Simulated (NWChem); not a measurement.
```csv
,SMILES,formula,geometry optimised at
A,[F][Sc]([Br])[Br],ScBr2F,PBE0/def2-SVP
B,C(=C/C(F)F)/F,C3H3F3,B3LYP/6-31G* (spherical d)
C,[CH3][AlH2],CH5Al,PBE0/def2-SVP
D,F/C=C\[SiH3],C2H5FSi,PBE0/def2-SVP
```

Problem. Rank by vertical ionisation energy (ΔSCF), lowest first, as NWChem gives it at Hartree-Fock/6-31G*. Flexible species stand in one conformer each, which need not be the lowest.

Solution. D (8.90 eV), B (9.67 eV), C (10.34 eV), A (10.75 eV)
